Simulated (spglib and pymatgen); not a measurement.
Simulated powder pattern, Cu Kα, λ = 1.54184 Å (kinematic, ideal powder, no thermal factors, no anomalous dispersion; the 14 strongest lines at most, above 1 %, up to 2θ = 90°):

| 2θ (°) | I/Imax (%) |
|---|---|
| 14.44 | 30 |
| 24.16 | 100 |
| 25.59 | 32 |
| 41.60 | 52 |
| 41.94 | 43 |
| 44.26 | 8.4 |
| 46.28 | 20 |
| 48.68 | 13 |
| 51.58 | 8.9 |
| 60.55 | 14 |
| 62.40 | 11 |
| 65.92 | 10 |
| 75.91 | 8.5 |
| 76.15 | 14 |

Problem. To which candidate does the pattern belong?
A. CoSi2, Fm-3m (No. 225), a = b = c = 5.3128 Å, α = β = γ = 90.00°
B. SiC, F-43m (No. 216), a = b = c = 4.3540 Å, α = β = γ = 90.00°
C. Mg2Si, Fm-3m (No. 225), a = b = c = 6.3396 Å, α = β = γ = 90.00°
D. Li2Si, R-3m, hexagonal axes (No. 166), a = b = 4.3419 Å, c = 18.3973 Å, α = β = 90.00°, γ = 120.00°

Solution. D, Li2Si, R-3m, hexagonal axes (No. 166), a = b = 4.3419 Å, c = 18.3973 Å, α = β = 90.00°, γ = 120.00°

Other candidates: CoSi2, DFT-relaxed, Materials Project mp-2379; SiC, DFT-relaxed, Materials Project mp-8062; Mg2Si, DFT-relaxed, Materials Project mp-1367.

Structure: Materials Project mp-27705, relaxed with DFT. Analysis: spglib and pymatgen, 0.01 Å.
